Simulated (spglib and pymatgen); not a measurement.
**Li₂VCrO₄: one structure**

```yaml
crystal:
  lattice:
    - [4.95941, -1.48387, 0.00000]
    - [4.95941, 1.48387, 0.00000]
    - [-0.83430, 0.00000, 5.07583]
  atoms:
    - { symbol: Li, position: [0.25106, 0.25106, 0.25741] }
    - { symbol: Li, position: [0.74894, 0.74894, 0.74259] }
    - { symbol: V, position: [0.50000, 0.50000, 0.00000] }
    - { symbol: Cr, position: [0.00000, 0.00000, 0.50000] }
    - { symbol: O, position: [0.88634, 0.88634, 0.13106] }
    - { symbol: O, position: [0.11366, 0.11366, 0.86894] }
    - { symbol: O, position: [0.38557, 0.38557, 0.62394] }
    - { symbol: O, position: [0.61443, 0.61443, 0.37606] }
```

### Question
Compute the reciprocal basis b1, b2, b3 (a_i·b_j = 2π δ_ij).

### Answer
rows in 1/Å:
```
 0.6335  -2.1172   0.1041
 0.6335   2.1172   0.1041
 0.0000   0.0000   1.2379
```

Zone volume 3.320 Å⁻³.

### Question
How many irreducible k-points remain of a Γ-centred 12×12×7 mesh, with time reversal?

### Answer
277 of 1008.

The structure is the DFT-relaxed one (GGA, GGA+U or r2SCAN) of Materials Project entry mp-755540. Analysis: spglib and pymatgen, 0.01 Å.
